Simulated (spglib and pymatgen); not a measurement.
Simulated powder pattern, Fe Kα, λ = 1.93735 Å (kinematic, ideal powder, no thermal factors, no anomalous dispersion; the 14 strongest lines at most, above 1 %, up to 2θ = 90°):

```json
[
 {"2θ (°)": "25.42", "I/Imax (%)": "25"},
 {"2θ (°)": "42.11", "I/Imax (%)": "16"},
 {"2θ (°)": "49.82", "I/Imax (%)": "100"},
 {"2θ (°)": "52.20", "I/Imax (%)": "55"},
 {"2θ (°)": "61.06", "I/Imax (%)": "12"},
 {"2θ (°)": "67.23", "I/Imax (%)": "6.2"},
 {"2θ (°)": "76.95", "I/Imax (%)": "5.7"},
 {"2θ (°)": "82.59", "I/Imax (%)": "34"}
]
```

Problem. Which structure gives this pattern?
A) PrInPt4, F-43m (No. 216), a = b = c = 7.6787 Å, α = β = γ = 90.00°
B) CeInPt4, F-43m (No. 216), a = b = c = 7.6270 Å, α = β = γ = 90.00°
C) Ba(InPt)2, I4/mmm (No. 139), a = b = 4.5740 Å, c = 11.6870 Å, α = β = γ = 90.00°

Solution. B, CeInPt4, F-43m (No. 216), a = b = c = 7.6270 Å, α = β = γ = 90.00°

Other candidates: Ba(InPt)2, DFT-relaxed, Materials Project mp-1214750; PrInPt4, DFT-relaxed, Materials Project mp-1077228.

The structure is the DFT-relaxed one (GGA, GGA+U or r2SCAN) of Materials Project entry mp-1071478. Analysis: spglib and pymatgen, 0.01 Å.
